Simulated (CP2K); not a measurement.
Input and output of a self-consistent single point for HgBr2 (Cmc2_1, 6 atoms in the cell) (CP2K).

Level of theory: CP2K with TPSS, GPW, DZVP-MOLOPT-SR-GTH basis, GTH-PBE potentials (GTH_POTENTIALS).

```xyz
6
Lattice="4.1640 0.0000 0.0000 -1.4771 3.8933 0.0000 0.0000 0.0000 12.7855" Properties=species:S:1:pos:R:3 pbc="T T T"
Hg     0.4110     2.5902     6.3948
Hg     2.2760     1.3030     0.0020
Br     0.7288     2.3709    11.1600
Br     1.9582     1.5224     4.7672
Br     3.8279     0.2320     1.6235
Br    -1.1410     3.6613     8.0163
```

Reference input (self-consistent single point, DFT PBEsol, GPW, DZVP-MOLOPT-SR-GTH basis, GTH-PBE potentials (GTH_POTENTIALS)): CUTOFF = 500 Ry; REL_CUTOFF = 60 Ry; KPOINTS/SCHEME = MONKHORST-PACK 4 4 2; GAMMA_CENTERED = T; XC_FUNCTIONAL = PBE:PBESOL; Hg/BASIS_SET = DZVP-MOLOPT-SR-GTH-q12; Hg/POTENTIAL = GTH-PBE-q12; Br/BASIS_SET = DZVP-MOLOPT-SR-GTH-q7; Br/POTENTIAL = GTH-PBE-q7; METHOD = GPW; EPS_DEFAULT = 1e-11; NGRIDS = 5. This run's input differs from it in these lines:

```diff
@@ -16,3 +16,3 @@
     &MGRID
-      CUTOFF 500
+      CUTOFF 800
       REL_CUTOFF 60
@@ -40,6 +40,3 @@
     &XC
-      &XC_FUNCTIONAL
-        &PBE
-          PARAMETRIZATION PBESOL
-        &END PBE
+      &XC_FUNCTIONAL TPSS
       &END XC_FUNCTIONAL
```

Log, with long lists cut:

```
 SCF WAVEFUNCTION OPTIMIZATION

  Step     Update method      Time    Convergence         Total energy    Change
     1 NoMix/Diag. 0.20E+00      -     1.30456574      -135.9974097201 -1.36E+02
     2 Broy./Diag. 0.20E+00      -     0.01900453      -136.1411348075 -1.44E-01
     3 Broy./Diag. 0.20E+00      -     0.09503026      -136.0241375495  1.17E-01
     4 Broy./Diag. 0.20E+00      -     0.00449330      -135.9578342527  6.63E-02
     5 Broy./Diag. 0.20E+00      -     0.01485985      -136.0099845211 -5.22E-02
     6 Broy./Diag. 0.20E+00      -     0.00204516      -135.9832213140  2.68E-02
   [... 18 lines left out ...]
    25 Broy./Diag. 0.20E+00      -     0.00000049      -135.8350612342  1.28E-06
    26 Broy./Diag. 0.20E+00      -     0.00000021      -135.8350599457  1.29E-06
    27 Broy./Diag. 0.20E+00      -     0.00000028      -135.8350601036 -1.58E-07
    28 Broy./Diag. 0.20E+00      -     0.00000009      -135.8350606992 -5.96E-07
  *** SCF run converged in    28 steps ***

  Overlap energy of the core charge distribution:               0.00000004093479
  Self energy of the core charge distribution:               -253.11326369268818
  Core Hamiltonian energy:                                     68.66938514724330
  Hartree energy:                                              70.75828701209873
  Exchange-correlation energy:                                -22.14946920683329

  Total energy:                                              -135.83506069924465

                     Mulliken Population Analysis

 #  Atom  Element  Kind  Atomic population                           Net charge
       1     Hg       1         11.602882                              0.397118
       2     Hg       1         11.602883                              0.397117
   [... lines left out ...]

 STRESS| Analytical stress tensor [bar]
 STRESS|                        x                   y                   z
 STRESS|      x        1.61027330342E+04  -4.81802468603E+03   5.86739437382E-02
 STRESS|      y       -4.81802468603E+03   1.24472588602E+04  -4.05542283538E-02
 STRESS|      z        5.86739437382E-02  -4.05542283538E-02   1.57083869723E+04
 STRESS| 1/3 Trace                                             1.47527929556E+04
```

The run converged in 28 iterations. Against the reference run the pressure goes from 0.12 to 1.48 GPa, the largest force goes from 0.187 to 0.240 eV/Å and the gap on the mesh goes from 2.372 to 2.652 eV.

The starting cell comes from a database of computed structures (which also holds hypothetical and non-ambient phases and stackings), without a prior relaxation at this level. Spin-orbit coupling is off. Values carry the incompleteness of an atom-centred basis. The potentials were made for another functional than the one used.

Cost on one core of a shared machine: roughly 3 min.
